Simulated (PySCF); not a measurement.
Gas-phase reaction: 2 ZrO2 + 3 Cl2 ⇌ 2 ZrOCl2 + 2 ClO

Energies from PySCF (xtb for GFN2), thermal terms from the rigid-rotor harmonic-oscillator model, ideal gas at 1 bar. † marks an energy on the PBE0/def2-TZVP geometry and frequencies; other levels use their own. Open shells (unrestricted): ClO (multiplicity 2); the rest are closed-shell singlets. GFN2 has no spin-polarisation term. Spin-orbit splitting is ignored; it lowers the true energy and changes the entropy of ClO. B3LYP is the form with VWN-RPA correlation. Zr: scalar-relativistic def2 core potential, no spin-orbit coupling. ZrOCl2: computed as isolated molecules; such fragments, hydroxides, amides, oligomers or adducts are transient or little studied in the gas.

```json
[
 {"level": "B3LYP/def2-TZVP†", "ΔH°(298 K), kJ": "…"},
 {"level": "BLYP/def2-TZVP†", "ΔH°(298 K), kJ": "…"},
 {"level": "GFN2-xTB", "ΔH°(298 K), kJ": "…"},
 {"level": "M06-2X/def2-TZVP†", "ΔH°(298 K), kJ": "…"},
 {"level": "PBE/def2-SVP", "ΔH°(298 K), kJ": "-468"},
 {"level": "PBE0/def2-SVP†", "ΔH°(298 K), kJ": "-538"},
 {"level": "r2SCAN/def2-TZVP†", "ΔH°(298 K), kJ": "-511"},
 {"level": "LDA/def2-TZVP†", "ΔH°(298 K), kJ": "-416"}
]
```

**Question.** What belongs in the gaps?

**Answer.** 
- B3LYP/def2-TZVP†, ΔH°(298 K), kJ: -481
- BLYP/def2-TZVP†, ΔH°(298 K), kJ: -432
- GFN2-xTB, ΔH°(298 K), kJ: -590
- M06-2X/def2-TZVP†, ΔH°(298 K), kJ: -496
